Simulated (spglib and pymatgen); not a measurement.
SrNbO$_{3}$: a form to analyse

Input:

```
CELL_PARAMETERS angstrom
      4.06969     0.00000     0.00000
      0.00000     4.06969     0.00000
      0.00000     0.00000     4.06969
ATOMIC_POSITIONS crystal
  Sr 0.50000 0.50000 0.50000
  Nb 0.00000 0.00000 0.00000
  O  0.00000 0.50000 0.00000
  O  0.50000 0.00000 0.00000
  O  0.00000 0.00000 0.50000
```

Task: What is the symmetry of this crystal? Give space group, standard cell and sites.

Result: Cubic, point group m-3m, Pearson symbol cP5, cubic perovskite structure; the primitive cell holds 5 atoms. Sites, in one of the equivalent choices of origin:

Space group Pm-3m (No. 221); a = b = c = 4.0697 Å, α = β = γ = 90.00°

| atom | site | symmetry | x | y | z |
|---|---|---|---|---|---|
| Sr | 1b | m-3m | 0.5000 | 0.5000 | 0.5000 |
| Nb | 1a | m-3m | 0.0000 | 0.0000 | 0.0000 |
| O | 3d | 4/mm.m | 0.0000 | 0.0000 | 0.5000 |

Coordinates from mp-7006 of the Materials Project (computed, not measured). By spglib and pymatgen, symprec 0.01 Å.
